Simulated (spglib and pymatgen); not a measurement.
An unreduced description of a crystal follows.

```xyz
12
Lattice="-1.8101 2.6428 9.6309 8.2604 -12.9723 6.7492 7.7630 -8.1651 -6.6345" Properties=species:S:1:pos:R:3 pbc="T T T"
Bi     5.7267    -7.0579     7.2068
Bi     7.7078   -11.3187     5.8955
Bi     3.3868    -5.3701    11.8505
Bi    13.1309   -17.7960     3.9047
Se     1.0488    -1.5909    10.2149
Se    10.8443   -14.3772     1.5982
Se     4.4982    -6.0202     3.9313
Se     8.0132   -10.4767     9.5133
Se    14.3593   -18.8337     7.1802
Se     2.6165    -2.3896     4.1153
Se     1.7853    -2.1257     0.7820
Se     7.9806    -9.4920     0.2470
```

Reduce this cell to its standard setting and name the space group.

Monoclinic, point group 2/m, Pearson symbol mS24; the primitive cell holds 12 atoms. Sites, in one of the equivalent choices of origin:

Space group C2/m (No. 12); a = 16.795 Å, b = 4.192 Å, c = 12.384 Å, α = γ = 90.00°, β = 127.03°

```csv
atom,site,symmetry,x,y,z
Bi,4i,m,0.1958,0.5000,0.0879
Bi,4i,m,0.3860,0.0000,0.5951
Se,4i,m,0.0360,0.0000,0.9418
Se,4i,m,0.0856,0.0000,0.5477
Se,4i,m,0.3427,0.0000,0.1591
Se,4i,m,0.2078,0.0000,0.3453
```

Structure: Materials Project mp-1095302, relaxed with DFT. Worked out with spglib and pymatgen to 0.01 Å.
